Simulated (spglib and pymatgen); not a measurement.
A powder of Yb(CoGe)2 is tetragonal.

Simulated powder pattern, Mo Kα, λ = 0.71073 Å (kinematic, ideal powder, no thermal factors, no anomalous dispersion; the 18 strongest lines at most, above 1 %, up to 2θ = 45°):

```json
[
 {"2θ (°)": "11.06", "I/Imax (%)": "13"},
 {"2θ (°)": "14.61", "I/Imax (%)": "29"},
 {"2θ (°)": "15.79", "I/Imax (%)": "100"},
 {"2θ (°)": "16.65", "I/Imax (%)": "88"},
 {"2θ (°)": "20.72", "I/Imax (%)": "58"},
 {"2θ (°)": "22.50", "I/Imax (%)": "33"},
 {"2θ (°)": "26.16", "I/Imax (%)": "51"},
 {"2θ (°)": "28.19", "I/Imax (%)": "24"},
 {"2θ (°)": "29.47", "I/Imax (%)": "20"},
 {"2θ (°)": "30.77", "I/Imax (%)": "26"},
 {"2θ (°)": "32.16", "I/Imax (%)": "7.5"},
 {"2θ (°)": "33.60", "I/Imax (%)": "12"},
 {"2θ (°)": "34.03", "I/Imax (%)": "21"},
 {"2θ (°)": "38.57", "I/Imax (%)": "16"},
 {"2θ (°)": "39.81", "I/Imax (%)": "13"},
 {"2θ (°)": "41.24", "I/Imax (%)": "13"},
 {"2θ (°)": "43.13", "I/Imax (%)": "8.3"},
 {"2θ (°)": "44.18", "I/Imax (%)": "9.8"}
]
```

### Question
Index the lines and give the lattice centring and cell parameters.

### Answer
Centring I, a = b = 3.952 Å, c = 10.264 Å, α = β = γ = 90.00°. Lines: 11.06° (101), 14.61° (110), 15.79° (103), 16.65° (112), 20.72° (200), 22.50° (105), 26.16° (213), 28.19° (116), 29.47° (220), 30.77° (215), 32.16° (008), 33.60° (303), 34.03° (312), 38.57° (208), 39.81° (323), 41.24° (316), 43.13° (325), 44.18° (228). The structure behind the pattern has space group I4/mmm (No. 139); the lines alone need not fix it.

The structure is the DFT-relaxed one (GGA, GGA+U or r2SCAN) of Materials Project entry mp-568902. Worked out with spglib and pymatgen to 0.01 Å.
